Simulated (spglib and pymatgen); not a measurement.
This cell was written in a non-standard basis with a shifted origin.

```cif
data_C2Fe2Na4O14P2
_chemical_formula_sum 'C2 Fe2 Na4 O14 P2'
_space_group_name_H-M_alt 'P 1'
_space_group_IT_number 1
_cell_length_a 12.27672
_cell_length_b 10.57623
_cell_length_c 9.05256
_cell_angle_alpha 150.159
_cell_angle_beta 136.677
_cell_angle_gamma 65.309
loop_
_space_group_symop_operation_xyz
  'x, y, z'
loop_
_atom_site_label
_atom_site_type_symbol
_atom_site_fract_x
_atom_site_fract_y
_atom_site_fract_z
_atom_site_occupancy
C1 C 0.71268 0.01074 0.60738 1
C2 C 0.21268 0.05714 0.31658 1
Fe1 Fe 0.21268 0.99824 0.53348 1
Fe2 Fe 0.71268 0.06964 0.39048 1
Na1 Na 0.96668 0.77534 0.48108 1
Na2 Na 0.45868 0.26734 0.46508 1
Na3 Na 0.95868 0.29254 0.44288 1
Na4 Na 0.46668 0.80054 0.45888 1
O1 O 0.71268 0.82284 0.31938 1
O2 O 0.21268 0.24504 0.60458 1
O3 O 0.21268 0.20514 0.92868 1
O4 O 0.71268 0.23554 0.77258 1
O5 O 0.40358 0.77124 0.80168 1
O6 O 0.21268 0.63144 0.22908 1
O7 O 0.02178 0.38944 0.03808 1
O8 O 0.21268 0.83234 0.15138 1
O9 O 0.71268 0.43644 0.69488 1
O10 O 0.21268 0.09404 0.21718 1
O11 O 0.71268 0.97384 0.70678 1
O12 O 0.52178 0.29664 0.12228 1
O13 O 0.71268 0.86274 0.99528 1
O14 O 0.90358 0.67844 0.88588 1
P1 P 0.21268 0.50114 0.25178 1
P2 P 0.71268 0.56674 0.67218 1
```

Task: What is the symmetry of this crystal? Give space group, standard cell and sites.

Result: Monoclinic, point group 2/m, Pearson symbol mP24; the primitive cell holds 24 atoms. Sites, in one of the equivalent choices of origin:

Space group P2₁/m (No. 11); a = 5.2641 Å, b = 6.5768 Å, c = 9.0526 Å, α = γ = 90.00°, β = 91.32°

```tsv
atom	site	symmetry	x	y	z
Na	4f	1	0.7626	0.0040	0.2263
Fe	2e	m	0.2143	0.7500	0.3572
P	2e	m	0.2828	0.2500	0.4274
C	2e	m	0.2732	0.7500	0.0814
O	2e	m	0.6899	0.2500	0.0549
O	2e	m	0.0484	0.7500	0.1410
O	2e	m	0.4611	0.7500	0.1815
O	4f	1	0.2036	0.0591	0.3385
O	2e	m	0.1525	0.2500	0.5804
O	2e	m	0.5788	0.2500	0.4545
```

The structure is the DFT-relaxed one (GGA, GGA+U or r2SCAN) of Materials Project entry mp-1176399. Analysis: spglib and pymatgen, 0.01 Å.
